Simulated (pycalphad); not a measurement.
Computed with pycalphad from the COST 507 light-alloy database (1999), at 1 atm. The data set is of 1999 and partly superseded. Phase fractions are per mole of atoms.

Q: Give the equilibrium state of Mg-7.633Al-8.135Mn (wt.%) at 1200 K.

A: 
```
T = 1200.00 K, P = 101325 Pa, N = 1 mol of atoms
G = -65611 J/mol, H = 34681 J/mol, S = 83.58 J/(mol K)  (SER reference)
chemical potentials (J/mol): Mg -63639, Al -86171, Mn -72474
phase             fraction      x(Mg)      x(Al)      x(Mn)
LIQUID              0.9634     0.9224     0.0622     0.0154
HCP_A3              0.0282     0.0264     0.3513     0.6223
CUB_A13             0.0084     0.0017     0.3313     0.6670
```

Q: Give the equilibrium state of Mg-7.633Al-8.135Mn (wt.%) at 900 K.

A: liquid, fraction 0.935, with 5.2 Al, 0.31 Mn wt.%; β-Mn, fraction 0.048, with 26.0 Al, 73.9 Mn wt.%; AL8MN5_D810, fraction 0.017, with 32.4 Al, 67.6 Mn wt.%.

Database names, with the compositions (at.%) that they take in these runs: AL8MN5_D810: Al 49-59 Mn 41-51. HCP_A3 is hcp; CUB_A13 is β-Mn.
